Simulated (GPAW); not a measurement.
A computed N K-edge spectrum of one site in a crystal of N, Ti and Zr, with its zero at a photon energy of about 393.9 eV (raw 401.7 eV, less 7.8 eV of added terms; LDA puts this hole about 4 eV below PBE, itself good to a few eV). Method: GPAW, LDA, excited-electron core hole (neutral cell) in a small cell, dipole transitions, broadening that rises with energy.

Energy from the lowest empty level; intensity scaled to a mean of 1 over the first 20 eV:

```tsv
E (eV)	intensity
-2.0	0.00
-1.4	0.00
-0.8	0.03
-0.2	0.42
0.4	1.09
1.0	1.23
1.6	1.55
2.2	2.20
2.8	2.03
3.4	1.43
4.0	1.01
4.6	1.10
5.2	1.33
5.8	1.50
6.4	1.62
7.0	1.73
7.6	1.59
8.2	1.22
8.8	1.05
9.4	0.96
10.0	0.92
10.6	1.00
11.2	1.14
11.8	1.17
12.4	1.02
13.0	0.78
13.6	0.58
14.2	0.48
14.8	0.47
15.4	0.47
16.0	0.44
16.6	0.38
17.2	0.33
17.8	0.30
18.4	0.31
19.0	0.33
19.6	0.35
20.2	0.38
20.8	0.42
21.4	0.50
22.0	0.62
22.6	0.77
23.2	0.93
23.8	1.07
24.4	1.20
25.0	1.30
25.6	1.38
26.2	1.42
26.8	1.41
27.4	1.34
28.0	1.20
28.6	1.02
29.2	0.83
29.8	0.66
```

Q: What surroundings does the absorber have?

A K edge sees empty p states; the first features are N p mixed into the empty d states of the Ti and Zr neighbours, and the broad ones above probably into the cations' higher empty bands. It is atom 2 of rock-salt (TiN)1-x(ZrN)x, x = 0.75, with 1 Ti at 2.20 Å, 4 Zr at 2.25 Å and 1 Zr at 2.29 Å (distorted octahedral). Its main maxima below 24 eV lie at 2.4 eV (2.25), 7.1 eV (1.73) and 11.6 eV (1.18). A near-edge spectrum doesn't fix the structure by itself; it is matched against candidates. The holes are only 6.4 Å apart, so the shape is probably not converged with cell size; no larger cell was run here.

Wall times in the study that this comes from, which may hold more runs than are used here (GPAW, LDA, Zr3TiN4, 16 atoms, k-mesh 4×4×4, cutoff 500 eV), all on 4 MPI ranks of Arm Neoverse V2, shared host:

| run | spectrum's k-mesh | empty bands | core hole | wall time |
| --- | --- | --- | --- | --- |
| SCF | – | – | – | 2.6 min |
| core-level spectrum | 6×6×6 | 135 | XCH | 14 min |

[Banner, clock and machine lines of the logs are left out without a mark of their own.]

[Logs are printed without paths, hosts, clocks, repeated set-up lines and the standing remarks that a program may print on its own settings, such as how far it seeks lower states.]

[Hosts, paths, dates, database ids (printed as entryN), source tags and the programs' standing remarks are cut or masked in the printed files.]

[Lists of maxima count a maximum above −3 eV only where it reaches 4 % of the highest in the window and stands out from its surroundings by 2 % of it (1.5 % where it reaches 55 %); shoulders and weaker maxima are passed over, and of the rest the first, up to two pre-edge ones and the few strongest are named.]
